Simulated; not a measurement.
A self-consistent single point of NaLaO2 (I4_1/amd, 8 atoms in the cell) with the unnamed code

Method: HSE06, default PAW files made with PBE (plane waves; the unnamed code).

The input file:

Input for the unnamed code:
```yaml
crystal:
  lattice:
    - [-2.38192000, 2.38192000, 5.66049000]
    - [2.38192000, -2.38192000, 5.66049000]
    - [2.38192000, 2.38192000, -5.66049000]
  atoms:
    - { symbol: Na, position: [0.50000000, 0.50000000, 0.00000000] }
    - { symbol: Na, position: [0.25000000, 0.75000000, 0.50000000] }
    - { symbol: La, position: [0.00000000, 0.00000000, 0.00000000] }
    - { symbol: La, position: [0.75000000, 0.25000000, 0.50000000] }
    - { symbol: O, position: [0.21654000, 0.21654000, 0.00000000] }
    - { symbol: O, position: [0.96654000, 0.46654000, 0.50000000] }
    - { symbol: O, position: [0.53346000, 0.03346000, 0.50000000] }
    - { symbol: O, position: [0.78346000, 0.78346000, 0.00000000] }
basis:
  ecutwfc: 420.0
kpoints:
  mp_grid:
    grid: [3, 3, 3]
hamiltonian:
  xc: hse06
  pseudopotentials:
    kind: paw
scf:
  occupations:
    method: fixed
output:
  forces: true
  eigenvalues: true
  stress: true
```

The program printed (abridged):

```
WARN output.stress: scf.convergence.dr2_threshold = 1e-7 eV (the SCF's general default) is looser than the 8e-10 eV advised for a printed stress (1e-10 eV for …
WARN output.stress: scf.exx.energy_threshold = 1e-6 eV is looser than the 8e-8 eV advised for a stress under a hybrid functional (1e-8 eV for each atom of the …
WARN dft: RAYON_NUM_THREADS=1 ignored (pool sized by the plan → 1); use --threads N
Pseudopotentials: kind: paw
Pseudopotential: Na, paw, valence charge 9
Pseudopotential: La, paw, valence charge 11
Pseudopotential: O, paw, valence charge 6
davidson cushion auto → on  (no smearing: the cushion is to keep the highest requested band from converging to the state above it …
Crystal: 8 atoms, lattice volume = 128.460 Å³
Basis set: ecut = 420 eV, 2499 PW (Γ), exchange–correlation on 90×90×90 points (8 copies of the dense FFT grid, shifted against one another)
Bands: 40, of which v1, the nominal top of the filled ones, is band 32 counted from 1 (31 counted from 0)
Symmetry: 16 space group operations
Space group: I41/amd (ITA 141), of the structure as read, at distance tolerance 5.0e-5 Å
k-points: 6 of 27
PAW frozen core: Na, regenerated for the run's functional, and the local potential with it
PAW frozen core: La, regenerated for the run's functional, and the local potential with it
PAW frozen core: O, regenerated for the run's functional, and the local potential with it
Initial density: superposition of atomic densities (neutral atoms: chi_scale 0, normalization atom), corrected by the library's trained network
Initial wavefunctions: pseudopotential atomic-orbital guess
Eigensolver: davidson
Functional: x = pbe(κ = 0.804, μ = 0.2195149727645171), c = pbe(β = 0.06672455060314922), warm-up for x = pbe(κ = 0.804, μ = 0.2195149727645171) + 0.25 (exact − pbe) at short range (hse, ω = 0.20786987370883472 Å⁻¹), c = pbe(β = [...]
   [... inner SCF lines left out ...]
SCF 1 stopped early in 3 iterations: F = -17754.169762 eV  dr2 = 2.87e-4
Functional: x = pbe(κ = 0.804, μ = 0.2195149727645171) + 0.25 (exact − pbe) at short range (hse, ω = 0.20786987370883472 Å⁻¹), c = pbe(β = 0.06672455060314922); HSE06 as pw.x's `hse` composes it (authors' and Libxc's form: `xc: wpbeh`)
Exchange kernel: α = 0.2500, screened, ω = 0.2079 Å⁻¹, Wigner–Seitz truncation, v(0) = 1027.7942 eV·Å³, q-mesh 3×3×3, nearest image of the exchange supercell L = 14.29 Å, pair-density grid 32×32×32, without the augmentation charges, whose exchange [...]
SCF 2 stopped early in 6 iterations: F = -17762.687825 eV  dr2 = 1.55e-5
hybrid outer 1: dexx = +4.082e-2 eV, tail = 1.54e-4 eV
Exchange kernel: α = 0.2500, screened, ω = 0.2079 Å⁻¹, Wigner–Seitz truncation, v(0) = 1027.7942 eV·Å³, q-mesh 3×3×3, nearest image of the exchange supercell L = 14.29 Å, pair-density grid 32×32×32, without the augmentation charges, whose exchange [...]
SCF 3 converged in 6 iterations: F = -17762.685638 eV  dr2 = 2.39e-9
hybrid outer 2: dexx = +4.839e-6 eV, tail = 4.15e-8 eV, Δε = 3.52e-3 eV (about 7.53e-5 eV left of the loop's levels), ΔF = 6.22e-3 eV/Å (tail 1.37e-3)
Exchange kernel: α = 0.2500, screened, ω = 0.2079 Å⁻¹, Wigner–Seitz truncation, v(0) = 1027.7942 eV·Å³, q-mesh 3×3×3, nearest image of the exchange supercell L = 14.29 Å, pair-density grid 32×32×32, without the augmentation charges, whose exchange [...]
SCF 4 converged in 2 iterations: F = -17762.685638 eV  dr2 = 2.70e-10
hybrid outer 3: dexx = +4.338e-10 eV, tail = 5.75e-10 eV, Δε = 4.06e-5 eV (about 8.44e-6 eV left of the loop's levels), ΔF = 3.61e-5 eV/Å (tail 5.09e-5)
the search or the solves at the SCF's close seem to have found levels that the self-consistency loop had missed (the run counts 2) …
hybrid SCF converged: 3 outer / 14 inner (+3 warm-up), last move |dexx| = 4.34e-10 eV, tail = 5.75e-10 eV
Stability not checked (fock_operator)
Free energy (F): -17762.685638 eV
Frozen-core exchange: fock
Harris-Foulkes:  -17762.685638 eV  (|F-HF|=1.24e-10)
Internal energy: -17762.685638 eV  (E = F + TS)
E sigma→0 (E₀):  -17762.685638 eV
Fermi energy:    6.299245 eV
--- Per-component energies (eV) ---
  E_band       = -561.208539
  E_kinetic    = 1338.585153
  E_local      = -4359.222631  (includes V_loc(G=0)·N_el)
  E_nonlocal   = 607.835765
  E_hartree    = 1560.163237
  E_xc         = -530.566695
  E_vxc        = -623.501111  (∫ρ·V_xc dr)
  E_exx        = -208.065442  (= α·E_x^exact, valence–valence)
  E_paw        = -11919.613534  (= ΣΔE_a)
  E_vpaw       = -229.111363  (= ΣTr[D̂ρ^β])
  E_aug_tail   = 0.009587  (compensation charges beyond the density's cutoff)
  E_ewald      = -4251.296496
  E_core_change = -0.514588  (= ΣΔE_core)
  E_smearing   = -0.000000  (= −TS)
  E_closure    = 0.000006  (closes the sum)
  Σ components = -17762.685638   (vs F -17762.685638, Δ=3.64e-12)
--- Forces (eV/Å), atoms counted from 1 ---
  atom   1  Na     0.00000000     0.00000000     0.00000000
  atom   2  Na     0.00000000     0.00000000     0.00000000
  atom   3  La     0.00000000     0.00000000     0.00000000
  atom   4  La     0.00000000    -0.00000000     0.00000000
  atom   5  O      0.00000000     0.00000000    -0.02187734
  atom   6  O     -0.00000000     0.00000000    -0.02187734
  atom   7  O      0.00000000     0.00000000     0.02187734
  atom   8  O     -0.00000000    -0.00000000     0.02187734
  max |Σ_I F_I| component: 3.47e-18 eV/Å
--- Stress (GPa, compression-positive) ---
        1.858330       0.000000      -0.000000
        0.000000       1.858330       0.000000
        0.000000       0.000000       1.685609
  P = ⅓ Tr σ = 1.8008 GPa (18.008 kbar)
  The stress holds the Pulay correction. Without it, at fixed plane waves, as pw.x and ABINIT print it: P = 1.5379 GPa
--- Band table (eV; the first three rows and the last of 6) ---
  k-point 0: bands = ["-47.4428", "-47.4414", "-25.1667", "-24.9064", "-17.6883", "-17.6668", "-17.6063", "-17.6063", "-17.6018", "-17.6018", "-11.7886", "-11.0299", "-10.8782", "-10.6556", "-8.2029", "-8.2029", "-7.9046", "-7.9046", "-7.1967", [...]
  k-point 1: bands = ["-47.4424", "-47.4417", "-25.0754", "-24.9440", "-17.6826", "-17.6734", "-17.6178", "-17.6176", "-17.6171", "-17.6129", "-12.0581", "-11.8015", "-11.5927", "-11.4900", "-7.8265", "-7.4109", "-6.7597", "-6.5853", "-6.5178", [...]
  k-point 2: bands = ["-47.4425", "-47.4416", "-25.1105", "-24.9376", "-17.6842", "-17.6707", "-17.6146", "-17.6117", "-17.6067", "-17.5999", "-11.9702", "-11.7587", "-11.0363", "-10.9141", "-8.2350", "-7.8418", "-7.5288", "-7.2612", "-6.6129", [...]
  k-point 5: bands = ["-47.4422", "-47.4419", "-25.0577", "-24.9925", "-17.6797", "-17.6745", "-17.6154", "-17.6110", "-17.6078", "-17.5988", "-11.8503", "-11.7986", "-11.1174", "-10.9165", "-8.2764", "-7.7948", "-7.4878", "-7.3159", "-6.6927", [...]
```

The run converged, with 17 iterations in all over 4 SCF loops.

The starting cell comes from a database of computed structures (which also holds hypothetical and non-ambient phases and stackings), without a prior relaxation at this level. Its lattice was rescaled by a random factor within 2.5 % of one. The unnamed code's pressure includes its estimate of the finite-basis (Pulay) stress.

Cost on one core of a shared machine: roughly 2 min.
